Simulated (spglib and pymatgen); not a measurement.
# CsPbF$_{3}$: one structure

```cif
data_Cs6F18Pb6
_chemical_formula_sum 'Cs6 Pb6 F18'
_space_group_name_H-M_alt 'R3c :H'
_space_group_IT_number 161
_space_group_name_Hall 'R 3 -2"c'
_cell_length_a 6.89399
_cell_length_b 6.89399
_cell_length_c 16.03712
_cell_angle_alpha 90.000
_cell_angle_beta 90.000
_cell_angle_gamma 120.000
loop_
_atom_site_label
_atom_site_type_symbol
_atom_site_symmetry_multiplicity
_atom_site_Wyckoff_symbol
_atom_site_fract_x
_atom_site_fract_y
_atom_site_fract_z
_atom_site_occupancy
Cs1 Cs 6 a 0.00000 0.00000 0.25804 1
Pb1 Pb 6 a 0.00000 0.00000 0.00836 1
F1 F 18 b 0.24130 0.36860 0.08279 1
```

Task: With the formal charges Cs +1, Pb +2, F -1, give the electrostatic site potentials and the Ewald energy per formula unit.

Result: Ewald energy -36.72 eV per CsPbF3 (-3543 kJ/mol). Potentials: Cs (6a) -8.41 V, Pb (6a) -18.21 V, F (18b) 9.54 V (zero of potential: the cell average). This is the point-charge term alone, without repulsion, polarisation or covalency.

Structure: Materials Project mp-20282, relaxed with DFT. Analysis: spglib and pymatgen, 0.01 Å.
